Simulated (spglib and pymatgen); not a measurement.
LuCuPbSe3: a form to analyse

This cell was written in a non-standard basis with a shifted origin.

```xyz
12
Lattice="0.0000 0.0000 10.4486 -2.0186 -6.7982 0.0000 4.0371 0.0000 10.4486" Properties=species:S:1:pos:R:3 pbc="T T T"
Cu     0.0264    -6.2919     9.5552
Cu     0.0264    -5.3779     4.3309
Lu     2.0449    -5.8535    12.1622
Lu     2.0449    -5.8163    17.3865
Pb     0.0264    -2.3761     9.4654
Pb     2.0449    -2.4955    14.6897
Se     2.0449    -0.9232     7.5602
Se     0.0264    -3.9398     6.3135
Se     2.0449    -0.9318    11.5378
Se     0.0264    -0.0863     4.3507
Se     2.0449    -4.7853     9.5750
Se     0.0264    -3.9484    12.7845
```

**Question.** Find the space group, the conventional cell and the occupied Wyckoff positions.

**Answer.** Orthorhombic, point group mm2, Pearson symbol oS24; the primitive cell holds 12 atoms. Sites, in one of the equivalent choices of origin:

Space group Cmc2₁ (No. 36); a = 4.037 Å, b = 13.596 Å, c = 10.449 Å, α = β = γ = 90.00°

```
atom  site  symmetry       x       y       z
----  ----  --------  ------  ------  ------
Lu      4a       m..  0.0000  0.4986  0.0055
Cu      4a       m..  0.0000  0.0336  0.7550
Pb      4a       m..  0.0000  0.2544  0.2636
Se      4a       m..  0.0000  0.1388  0.9460
Se      4a       m..  0.0000  0.1394  0.5653
Se      4a       m..  0.0000  0.5772  0.2531
```

Structure: Materials Project mp-865492, relaxed with DFT. Analysis: spglib and pymatgen, 0.01 Å.
